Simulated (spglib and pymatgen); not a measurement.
This cell was written in a non-standard basis with a shifted origin.

```yaml
crystal:
  lattice:
    - [7.92696, 0.00000, 3.32844]
    - [3.96348, 6.86495, -3.32844]
    - [3.96348, 6.86495, 0.00000]
  atoms:
    - { symbol: Al, position: [0.82004, 0.32663, 0.56520] }
    - { symbol: Al, position: [0.15338, 0.65997, 0.56520] }
    - { symbol: Co, position: [0.48671, 0.49330, 0.06520] }
    - { symbol: Zr, position: [0.08507, 0.09166, 0.46684] }
    - { symbol: Zr, position: [0.23787, 0.74446, 0.06288] }
    - { symbol: Zr, position: [0.73555, 0.24214, 0.31636] }
    - { symbol: Zr, position: [0.48671, 0.49330, 0.46684] }
    - { symbol: Zr, position: [0.88835, 0.89494, 0.26192] }
    - { symbol: Zr, position: [0.48671, 0.99330, 0.31636] }
```

**Question.** Reduce this cell to its standard setting and name the space group.

**Answer.** Hexagonal, point group -6m2, Pearson symbol hP9; the primitive cell holds 9 atoms. Sites, in one of the equivalent choices of origin:

Space group P-62m (No. 189); a = 7.927 Å, b = 7.927 Å, c = 3.328 Å, α = 90.00°, β = 90.00°, γ = 120.00°

```tsv
atom	site	symmetry	x	y	z
Zr	3f	m2m	0.0000	0.5984	0.0000
Zr	3g	m2m	0.7512	0.7512	0.5000
Al	2d	-6..	0.3333	0.6667	0.5000
Co	1a	-62m	0.0000	0.0000	0.0000
```

The structure is the DFT-relaxed one (GGA, GGA+U or r2SCAN) of Materials Project entry mp-12760. (spglib and pymatgen; tolerance 0.01 Å.)
